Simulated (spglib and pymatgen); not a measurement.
Space group Cmcm (No. 63); a = 3.8997 Å, b = 13.0241 Å, c = 10.0361 Å, α = β = γ = 90.00°

```json
[
 {"atom": "Sr", "site": "4c", "symmetry": "m2m", "x": "0.0000", "y": "0.2511", "z": "0.2500"},
 {"atom": "Lu", "site": "4a", "symmetry": "2/m..", "x": "0.0000", "y": "0.0000", "z": "0.0000"},
 {"atom": "Cu", "site": "4c", "symmetry": "m2m", "x": "0.0000", "y": "0.5280", "z": "0.2500"},
 {"atom": "S", "site": "4c", "symmetry": "m2m", "x": "0.0000", "y": "0.0753", "z": "0.7500"},
 {"atom": "S", "site": "8f", "symmetry": "m..", "x": "0.0000", "y": "0.6348", "z": "0.0644"}
]
```

### Question
Generate every atomic position in the conventional cell.

### Answer
24 atoms, in fractional coordinates:

```csv
atom,x,y,z
Sr,0.0000,0.2511,0.2500
Sr,0.0000,0.7489,0.7500
Sr,0.5000,0.2489,0.7500
Sr,0.5000,0.7511,0.2500
Lu,0.0000,0.0000,0.0000
Lu,0.0000,0.0000,0.5000
Lu,0.5000,0.5000,0.0000
Lu,0.5000,0.5000,0.5000
Cu,0.0000,0.4720,0.7500
Cu,0.0000,0.5280,0.2500
Cu,0.5000,0.0280,0.2500
Cu,0.5000,0.9720,0.7500
S,0.0000,0.0753,0.7500
S,0.0000,0.9247,0.2500
S,0.5000,0.4247,0.2500
S,0.5000,0.5753,0.7500
S,0.0000,0.3652,0.5644
S,0.0000,0.3652,0.9356
S,0.0000,0.6348,0.0644
S,0.0000,0.6348,0.4356
S,0.5000,0.1348,0.0644
S,0.5000,0.1348,0.4356
S,0.5000,0.8652,0.5644
S,0.5000,0.8652,0.9356
```

Structure: Materials Project mp-13189, relaxed with DFT. Worked out with spglib and pymatgen to 0.01 Å.
